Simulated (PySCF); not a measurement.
Gas-phase reaction: N2 + 2 O2 ⇌ 2 NO2

Energies from PySCF, thermal terms from the rigid-rotor harmonic-oscillator model, ideal gas at 1 bar. The comparison is the NASA 1993 polynomial table, which mixes measured and estimated data. † marks an energy on the PBE0/def2-TZVP geometry and frequencies. Open shells (unrestricted): O2 (multiplicity 3), NO2 (multiplicity 2); the rest are closed-shell singlets. B3LYP is the form with VWN-RPA correlation.

B3LYP/def2-TZVP† gives ΔH°(298 K) = 55.5 kJ.

Question: What does PBE/def2-TZVP† give, and where does the table lie?

Answer: PBE/def2-TZVP†: -28.5 kJ. Table: 68.4 kJ.
